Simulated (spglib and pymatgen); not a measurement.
# Gd$_{3}$AlVS$_{7}$: one structure

Space group P6₃ (No. 173); a = b = 9.7725 Å, c = 6.0462 Å, α = β = 90.00°, γ = 120.00°

```
atom  site  symmetry       x       y       z
----  ----  --------  ------  ------  ------
Gd      6c         1  0.2308  0.3765  0.2685
Al      2b       3..  0.6667  0.3333  0.3430
V       2a       3..  0.0000  0.0000  0.4443
S       6c         1  0.2287  0.0922  0.1908
S       6c         1  0.5762  0.0924  0.4964
S       2b       3..  0.3333  0.6667  0.4769
```

Problem. Which lines does a powder of this crystal give with Fe Kα radiation (λ = 1.93735 Å)?

Solution. Simulated powder pattern, Fe Kα, λ = 1.93735 Å (kinematic, ideal powder, no thermal factors, no anomalous dispersion; the 30 strongest lines at most, above 1 %, up to 2θ = 90°):

```tsv
2θ (°)	d (Å)	I/Imax (%)	hkl
13.14	8.463	8.6	(1 0 -1 0)
22.71	4.920	49	(1 0 -1 1)
26.47	4.232	13	(2 0 -2 0)
29.53	3.800	29	(1 1 -2 1)
32.45	3.467	100	(2 0 -2 1)
35.25	3.199	37	(2 1 -3 0)+(1 2 -3 0)
37.38	3.023	18	(0002)
40.07	2.827	12	(2 1 -3 1)+(1 2 -3 1)
44.27	2.571	18	(1 1 -2 2)
44.53	2.556	37	(3 0 -3 1)
46.38	2.460	36	(2 0 -2 2)
46.72	2.443	30	(2 2 -4 0)
48.75	2.347	17	(3 1 -4 0)+(1 3 -4 0)
52.32	2.197	38	(2 1 -3 2)+(1 2 -3 2)
52.55	2.188	35	(1 3 -4 1)+(3 1 -4 1)
56.02	2.063	6.0	(3 0 -3 2)
58.03	1.997	7.8	(4 0 -4 1)
61.30	1.900	9.3	(2 2 -4 2)
63.00	1.854	12	(1 3 -4 2)+(3 1 -4 2)
63.20	1.849	16	(2 3 -5 1)+(3 2 -5 1)
63.27	1.847	8.9	(1 4 -5 0)+(4 1 -5 0)
64.33	1.820	23	(2 0 -2 3)
66.52	1.766	25	(4 1 -5 1)+(1 4 -5 1)
72.41	1.640	6.0	(3 0 -3 3)
75.85	1.576	6.7	(4 1 -5 2)+(1 4 -5 2)
76.04	1.573	5.7	(3 3 -6 1)
78.62	1.529	11	(1 3 -4 3)+(3 1 -4 3)
79.18	1.520	6.4	(1 5 -6 0)+(5 1 -6 0)
87.70	1.398	8.5	(2 3 -5 3)+(3 2 -5 3)
88.25	1.391	8.4	(4 3 -7 0)+(3 4 -7 0)
```

The structure is the DFT-relaxed one (GGA, GGA+U or r2SCAN) of Materials Project entry mp-1192190. By spglib and pymatgen, symprec 0.01 Å.
